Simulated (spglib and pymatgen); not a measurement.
## MnPd3 in I4/mmm

```cif
data_Mn4Pd12
_chemical_formula_sum 'Mn4 Pd12'
_space_group_name_H-M_alt 'I4/mmm'
_space_group_IT_number 139
_space_group_name_Hall '-I 4 2'
_cell_length_a 3.92145
_cell_length_b 3.92145
_cell_length_c 15.56483
_cell_angle_alpha 90.000
_cell_angle_beta 90.000
_cell_angle_gamma 90.000
loop_
_atom_site_label
_atom_site_type_symbol
_atom_site_symmetry_multiplicity
_atom_site_Wyckoff_symbol
_atom_site_fract_x
_atom_site_fract_y
_atom_site_fract_z
_atom_site_occupancy
Mn1 Mn 4 e 0.00000 0.00000 0.12374 1
Pd1 Pd 4 e 0.00000 0.00000 0.37457 1
Pd2 Pd 4 c 0.00000 0.50000 0.00000 1
Pd3 Pd 4 d 0.00000 0.50000 0.25000 1
```

Task: Decompose the zone-centre vibrations into irreducible representations and say which are IR or Raman active.

Result: Point group 4/mmm, 8 atoms in the primitive cell, 24 modes. Γ = 2A1g + B1g + 3Eg + 4A2u + B2u + 5Eu. Acoustic: A2u + Eu. IR active: 3A2u + 4Eu. Raman active: 2A1g + B1g + 3Eg. Silent: B2u. (Labels as in phonopy's character tables, standard setting.)

Coordinates from mp-31138 of the Materials Project (computed, not measured). Analysis: spglib and pymatgen, 0.01 Å.
